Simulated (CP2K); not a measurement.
**Converging the k-point mesh: BaMg2As2 (P3m1, 5 atoms in the cell)**

```xyz
5
Lattice="4.4795 0.0000 0.0000 -2.2398 3.8794 0.0000 0.0000 0.0000 7.7467" Properties=species:S:1:pos:R:3 pbc="T T T"
Ba     0.0000     0.0000     0.0500
Mg     2.2398     1.2931     2.9225
Mg     0.0000     2.5862     4.8242
As     2.2398     1.2931     5.6145
As     0.0000     2.5862     2.1322
```

Method of the run: LDA (Pade form), GPW, DZVP-MOLOPT-SR-GTH basis, GTH-PADE potentials (GTH_POTENTIALS) run with CP2K.

Base settings: CUTOFF = 1000 Ry; REL_CUTOFF = 40 Ry; KPOINTS/SCHEME = MONKHORST-PACK 3 3 2; GAMMA_CENTERED = T; XC_FUNCTIONAL = PADE; Ba/BASIS_SET = DZVP-MOLOPT-SR-GTH-q10; Ba/POTENTIAL = GTH-PADE-q10; Mg/BASIS_SET = DZVP-MOLOPT-SR-GTH-q10; Mg/POTENTIAL = GTH-PADE-q10; As/BASIS_SET = DZVP-MOLOPT-SR-GTH-q5.

Moved along: GAMMA_CENTERED.

The second cell is the first with its lattice scaled by 0.98.

Only quantities that move along the ladder and can be compared are tabulated.

The starting cell comes from a database of computed structures (which also holds hypothetical and non-ambient phases and stackings), without a prior relaxation at this level. Its lattice was rescaled by up to half a per cent. One atom was moved a little off its site on purpose. Values carry the incompleteness of an atom-centred basis.

| KPOINTS/SCHEME | free energy less the last step's (meV/atom) | energy of the compressed cell less the first (meV/atom) | pressure (GPa) | largest difference of a force vector from the last step's (eV/Å) | gap on the mesh (eV) |
|---|---|---|---|---|---|
| MONKHORST-PACK 2 2 1 | 211.13 | 7.07 | -0.87 | 0.194 | 1.100 |
| MONKHORST-PACK 3 3 2 | 43.03 | 2.29 | -1.31 | 0.059 | 1.330 |
| MONKHORST-PACK 4 4 2 | 11.61 | 1.49 | -1.39 | 0.013 | 1.200 |
| MONKHORST-PACK 5 5 3 | 3.46 | 1.07 | -1.42 | 0.005 | 1.353 |
| MONKHORST-PACK 6 6 3 | 1.27 | 0.94 | -1.43 | 0.003 | 1.214 |
| MONKHORST-PACK 7 7 4 | 0.46 | 0.90 | -1.44 | 0.001 | 1.290 |
| MONKHORST-PACK 8 8 4 | 0.20 | 0.89 | -1.44 | 0.001 | 1.216 |
| MONKHORST-PACK 9 9 5 | 0.08 | 0.88 | -1.44 | 0.000 | 1.261 |
| MONKHORST-PACK 10 10 5 | 0.03 | 0.88 | -1.44 | 0.000 | 1.217 |
| MONKHORST-PACK 11 11 6 | 0.01 | 0.87 | -1.44 | 0.000 | 1.246 |
| MONKHORST-PACK 12 12 6 | 0.01 | 0.87 | -1.44 | 0.000 | 1.217 |
| MONKHORST-PACK 14 14 7 | 0.00 | 0.87 | -1.44 | 0.000 | 1.217 |
| MONKHORST-PACK 15 15 8 | 0.00 | 0.87 | -1.44 | 0.000 | 1.233 |
| MONKHORST-PACK 17 17 9 | 0.00 | 0.87 | -1.44 | 0.000 | 1.229 |
| MONKHORST-PACK 18 18 9 | 0.00 | 0.87 | -1.44 | 0.000 | 1.217 |

Coarsest KPOINTS/SCHEME that holds the free energy within 0.5 meV/atom of the last step, with all finer ones: MONKHORST-PACK 7 7 4; the step before is off by 1.3 meV/atom.

Coarsest KPOINTS/SCHEME that holds the pressure within 0.1 GPa of the last step, with all finer ones: MONKHORST-PACK 4 4 2; the step before is off by 0.13 GPa.

Coarsest KPOINTS/SCHEME that holds the forces within 0.02 eV/Å of the last step, with all finer ones: MONKHORST-PACK 4 4 2; the step before is off by 0.059 eV/Å.

The energy difference between the two cells stays within 1 meV/atom of the last step's from MONKHORST-PACK 4 4 2 on, the total only from MONKHORST-PACK 7 7 4 on: much of the error is common to both cells and cancels.

The gap on the mesh jumps up and down from mesh to mesh; it is no smooth measure of convergence.
